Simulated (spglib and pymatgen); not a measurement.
Er(Al3Ni)3 structure problem

Consider the following.

```yaml
crystal:
  lattice:
    - [3.61187, 2.08532, 9.04719]
    - [-3.61187, 2.08532, 9.04719]
    - [0.00000, -4.17063, 9.04719]
  atoms:
    - { symbol: Er, position: [0.83310, 0.83310, 0.83310] }
    - { symbol: Er, position: [0.16690, 0.16690, 0.16690] }
    - { symbol: Al, position: [0.23720, 0.56730, 0.89700] }
    - { symbol: Al, position: [0.89700, 0.23720, 0.56730] }
    - { symbol: Al, position: [0.56730, 0.89700, 0.23720] }
    - { symbol: Al, position: [0.10300, 0.43270, 0.76280] }
    - { symbol: Al, position: [0.43270, 0.76280, 0.10300] }
    - { symbol: Al, position: [0.76280, 0.10300, 0.43270] }
    - { symbol: Al, position: [0.05223, 0.05223, 0.05223] }
    - { symbol: Al, position: [0.94777, 0.94777, 0.94777] }
    - { symbol: Al, position: [0.50000, 0.29100, 0.70900] }
    - { symbol: Al, position: [0.70900, 0.50000, 0.29100] }
    - { symbol: Al, position: [0.29100, 0.70900, 0.50000] }
    - { symbol: Al, position: [0.61287, 0.61287, 0.61287] }
    - { symbol: Al, position: [0.38713, 0.38713, 0.38713] }
    - { symbol: Al, position: [0.28163, 0.28163, 0.28163] }
    - { symbol: Al, position: [0.71837, 0.71837, 0.71837] }
    - { symbol: Al, position: [0.33390, 0.00000, 0.66610] }
    - { symbol: Al, position: [0.66610, 0.33390, 0.00000] }
    - { symbol: Al, position: [0.00000, 0.66610, 0.33390] }
    - { symbol: Ni, position: [0.24170, 0.92190, 0.58170] }
    - { symbol: Ni, position: [0.58170, 0.24170, 0.92190] }
    - { symbol: Ni, position: [0.92190, 0.58170, 0.24170] }
    - { symbol: Ni, position: [0.41830, 0.07810, 0.75830] }
    - { symbol: Ni, position: [0.07810, 0.75830, 0.41830] }
    - { symbol: Ni, position: [0.75830, 0.41830, 0.07810] }
```

Question: Reduce this cell to its standard setting and name the space group.

Answer: Trigonal, point group 32, Pearson symbol hR26; the primitive cell holds 26 atoms. Sites, in one of the equivalent choices of origin:

Space group R32, hexagonal axes (No. 155); a = 7.2237 Å, b = 7.2237 Å, c = 27.1416 Å, α = 90.00°, β = 90.00°, γ = 120.00°

```json
[
 {"atom": "Er", "site": "6c", "symmetry": "3.", "x": "0.0000", "y": "0.0000", "z": "0.1669"},
 {"atom": "Al", "site": "18f", "symmetry": "1", "x": "0.0035", "y": "0.3367", "z": "0.0995"},
 {"atom": "Al", "site": "6c", "symmetry": "3.", "x": "0.0000", "y": "0.0000", "z": "0.0522"},
 {"atom": "Al", "site": "9e", "symmetry": ".2", "x": "0.2090", "y": "0.2090", "z": "0.5000"},
 {"atom": "Al", "site": "6c", "symmetry": "3.", "x": "0.0000", "y": "0.0000", "z": "0.3871"},
 {"atom": "Al", "site": "6c", "symmetry": "3.", "x": "0.0000", "y": "0.0000", "z": "0.2816"},
 {"atom": "Al", "site": "9d", "symmetry": ".2", "x": "0.0000", "y": "0.6661", "z": "0.0000"},
 {"atom": "Ni", "site": "18f", "symmetry": "1", "x": "0.3401", "y": "0.3401", "z": "0.4182"}
]
```

The structure is the DFT-relaxed one (GGA, GGA+U or r2SCAN) of Materials Project entry mp-571253. Worked out with spglib and pymatgen to 0.01 Å.
